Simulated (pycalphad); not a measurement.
CALPHAD calculation (pycalphad, COST 507 light-alloy database (1999)), 1 atm. The data set is of 1999 and partly superseded. Diffusion is slow at the low end, where real alloys seldom reach equilibrium.

Molar enthalpy of Fe-0.21Mn (at.%) in equilibrium (SER reference):

```tsv
T (K)	H (kJ/mol)	phases
2050	83.47	liquid
1950	78.87	liquid
1900	76.57	liquid
1850	74.26	liquid
1800	58.22	bcc
1750	56.16	bcc
1650	51.30	fcc
1550	47.55	fcc
1450	43.88	fcc
1350	40.30	fcc
1250	36.80	fcc
1150	32.14	bcc
1050	27.57	bcc
950	22.18	bcc
850	17.65	bcc
750	13.72	bcc
650	10.20	bcc
550	7.00	bcc
```

Cooling from 1850 K to 1800 K, across the freezing range, releases 16.0 kJ/mol, or 287 J/g. The slope is 46 J/(mol K) in the liquid and 41 J/(mol K) just below the solidus, where it includes any heat of precipitation. Liquidus 1810 K, solidus 1810 K. Changes were sought between steps of 50 K, so a narrower field can be missed.
